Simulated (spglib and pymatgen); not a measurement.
# CaP in P-62m

Space group P-62m (No. 189); a = b = 7.654 Å, c = 5.721 Å, α = β = 90.00°, γ = 120.00°

```
atom  site  symmetry       x       y       z
----  ----  --------  ------  ------  ------
Ca      3g       m2m  0.3574  0.3574  0.5000
Ca      3f       m2m  0.0000  0.3082  0.0000
P       4h       3..  0.3333  0.6667  0.2004
P       2e       3.m  0.0000  0.0000  0.3047
```

In the conventional cell, repeated periodically, the Ca atom at (0.3574, 0.3574, 0.5000) of the first cell is removed; no atom relaxes.

**Question.** Give the symmetry of the changed crystal and its independent sites.

**Answer.** Orthorhombic, point group mm2 (order 4, from 12), Pearson symbol oS22. (No energy is implied.) Sites in one of the equivalent settings:

Space group Amm2 (No. 38); a = 5.7215 Å, b = 13.2564 Å, c = 7.6536 Å, α = 90.00°, β = 90.00°, γ = 90.00°

| atom | site | symmetry | x | y | z |
|---|---|---|---|---|---|
| Ca | 4e | m.. | 0.5000 | 0.3213 | 0.3213 |
| Ca | 4d | m.. | 0.0000 | 0.1541 | 0.1541 |
| Ca | 2a | mm2 | 0.0000 | 0.0000 | 0.6918 |
| P | 8f | 1 | 0.2004 | 0.3333 | 0.0000 |
| P | 4c | .m. | 0.3047 | 0.0000 | 0.0000 |

Coordinates from mp-1345 of the Materials Project (computed, not measured). Analysis: spglib and pymatgen, 0.01 Å.
